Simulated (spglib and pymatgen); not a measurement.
```cif
data_Dy20In40Pd20
_chemical_formula_sum 'Dy20 In40 Pd20'
_space_group_name_H-M_alt 'I4mm'
_space_group_IT_number 107
_space_group_name_Hall 'I 4 -2'
_cell_length_a 13.76845
_cell_length_b 13.76845
_cell_length_c 9.14870
_cell_angle_alpha 90.000
_cell_angle_beta 90.000
_cell_angle_gamma 90.000
loop_
_atom_site_label
_atom_site_type_symbol
_atom_site_symmetry_multiplicity
_atom_site_Wyckoff_symbol
_atom_site_fract_x
_atom_site_fract_y
_atom_site_fract_z
_atom_site_occupancy
Dy1 Dy 8 d 0.22060 0.50000 0.11020 1
Dy2 Dy 8 c 0.20180 0.20180 0.12350 1
Dy3 Dy 2 a 0.00000 0.00000 0.53800 1
Dy4 Dy 2 a 0.00000 0.00000 0.00820 1
In1 In 16 e 0.14960 0.35790 0.37360 1
In2 In 8 d 0.00000 0.38290 0.13490 1
In3 In 8 c 0.36880 0.36880 0.27600 1
In4 In 8 d 0.00000 0.16230 0.28120 1
Pd1 Pd 4 b 0.00000 0.50000 0.38450 1
Pd2 Pd 8 c 0.16080 0.16080 0.46680 1
Pd3 Pd 8 d 0.00000 0.21460 0.97370 1
```

**Question.** How many optical modes are there at Γ, of which symmetry, and which show in IR and Raman spectra?

**Answer.** Point group 4mm, 40 atoms in the primitive cell, 120 modes. Γ = 20A1 + 10A2 + 15B1 + 13B2 + 31E. Acoustic: A1 + E. IR active: 19A1 + 30E. Raman active: 19A1 + 15B1 + 13B2 + 30E. Silent: 10A2. (Labels as in phonopy's character tables, standard setting.)

Structure: Materials Project mp-1213298, relaxed with DFT. (spglib and pymatgen; tolerance 0.01 Å.)
